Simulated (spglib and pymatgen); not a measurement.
Simulated powder pattern, Cu Kα1, λ = 1.54056 Å (kinematic, ideal powder, no thermal factors, no anomalous dispersion; the 14 strongest lines at most, above 1 %, up to 2θ = 90°):

```csv
2θ (°),I/Imax (%)
10.09,26
20.26,17
23.39,25
23.43,100
29.41,15
31.14,63
32.84,20
35.48,58
35.95,11
41.13,32
42.93,22
42.95,16
47.91,11
60.95,13
```

### Question
Which structure gives this pattern?
(A) Na3Ca3AlSb4, P6₃mc (No. 186), a = b = 10.1129 Å, c = 7.6001 Å, α = β = 90.00°, γ = 120.00°
(B) NaCaAlF6, P321 (No. 150), a = b = 8.8764 Å, c = 5.0397 Å, α = β = 90.00°, γ = 120.00°
(C) Na3Ca3AlAs4, P6₃mc (No. 186), a = b = 9.4751 Å, c = 7.2328 Å, α = β = 90.00°, γ = 120.00°

### Answer
A, Na3Ca3AlSb4, P6₃mc (No. 186), a = b = 10.1129 Å, c = 7.6001 Å, α = β = 90.00°, γ = 120.00°

Other candidates: Na3Ca3AlAs4, DFT-relaxed, Materials Project mp-15572; NaCaAlF6, DFT-relaxed, Materials Project mp-17944.

Structure: Materials Project mp-1190339, relaxed with DFT. Worked out with spglib and pymatgen to 0.01 Å.
